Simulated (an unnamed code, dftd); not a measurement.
Reaction: SiH3S2 (SMILES [S][SiH2]S, doublet) → SiH3S2 (SMILES S[SiH]S, doublet)
Each species at its own B3LYP-D3(BJ)/def2-TZVP minimum (unnamed code), one conformer.

Quantity: isomerisation energy (electronic), in kJ/mol. Radicals and triplets start from unrestricted determinants; spin-orbit coupling is neglected. Cores are frozen in correlated methods. Rows without X2C or -DK are non-relativistic. CBS(X,Y): correlation extrapolated as X^-3, Hartree-Fock from the larger set. A bracket is a step between two methods taken in the basis named. Functionals run without relativity, which enters their misses. Double hybrids freeze cores in their MP2 part. '+ core + X2C': CCSD(T) terms for core correlation (cc-pwCVTZ, 1s frozen past Ne) and scalar relativity (cc-pVTZ-DK).

```tsv
level	program	isomerisation energy (kJ/mol)	difference against the last row
B2PLYP-D4/def2-TZVPD	unnamed code + dftd4	-2.3	0.6
MP2/cc-pV(T+d)Z	unnamed code	-11.2	-8.3
CCSD/cc-pV(D+d)Z	unnamed code	3.1	6.0
CCSD(T)/CBS(cc-pV(T+d)Z,cc-pV(Q+d)Z)	unnamed code	-2.6	0.3
CCSDT(Q)/cc-pV(D+d)Z	unnamed code	-0.1	2.8
CCSD(T)/CBS(cc-pV(T+d)Z,cc-pV(Q+d)Z) + [CCSDT(Q) - CCSD(T)]/cc-pV(D+d)Z + core + X2C	unnamed code	-2.9	0.0
```
